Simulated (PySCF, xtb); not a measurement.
Homolysis of single bonds, series Si Br-SH. All species are isolated molecules in the gas phase. One relaxed conformer stands for each flexible species; it need not be the lowest. Strings in code marks are SMILES.

Quantity: homolytic bond dissociation enthalpy at 298 K (no spin–orbit term), in kcal/mol. Enthalpy corrections at 298 K come from GFN2-xTB frequencies (xtb).

Level 1: B3LYP/6-311+G** (LANL2DZ on Br) // PBE-D3(BJ)/def2-TZVP (PySCF)
Level 2: B3LYP/LANL2DZ // PBE-D3(BJ)/def2-TZVP (PySCF)
Level 3: PBE/6-31G* // PBE-D3(BJ)/def2-TZVP (PySCF)
Level 4: HF/STO-3G // PBE-D3(BJ)/def2-TZVP (PySCF)

```csv
species,level 1,level 2,level 3,level 4
"Si–Br bond of `S[Si](S)(Br)Br` (H–S–Si–Br torsion 176°, Br–Si–S–H torsion -65°), giving `S[Si](S)Br` (H–S–Si–Br torsion -179°, Br–Si–S–H torsion 178°) and `[Br]`",74.3,58.3,88.0,77.9
"S–Si bond of `S[Si](S)(Br)Br` (H–S–Si–Br torsion 176°, Br–Si–S–H torsion -65°), giving `S[Si](Br)Br` (H–S–Si–Br torsion 52°) and `[SH]`",73.0,53.6,79.4,67.4
"Br–Si bond of `Br[Si](Br)(Br)Br`, giving `Br[Si](Br)Br` and `[Br]`",69.4,52.8,84.4,72.8
```
